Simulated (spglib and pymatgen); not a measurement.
```
TlPd2
1.0
    5.85359     0.00000     0.00000
    0.00000     4.26706     0.00000
    0.00000     0.00000     8.60006
Tl Pd
4 8
Direct
  0.82153   0.25000   0.60213
  0.17847   0.75000   0.39787
  0.67847   0.75000   0.10213
  0.32153   0.25000   0.89787
  0.84302   0.25000   0.92796
  0.15698   0.75000   0.07204
  0.65698   0.75000   0.42796
  0.34302   0.25000   0.57204
  0.93052   0.25000   0.26578
  0.06948   0.75000   0.73422
  0.56948   0.75000   0.76578
  0.43052   0.25000   0.23422
```

Compute the reciprocal basis b1, b2, b3 (a_i·b_j = 2π δ_ij).

rows in 1/Å:
```
1.0734  0.0000  0.0000
0.0000  1.4725  0.0000
0.0000  0.0000  0.7306
```

Zone volume 1.155 Å⁻³.

How many irreducible k-points remain of a Γ-centred 8×10×5 mesh, with time reversal?

90 of 400.

Coordinates from mp-1101944 of the Materials Project (computed, not measured). (spglib and pymatgen; tolerance 0.01 Å.)
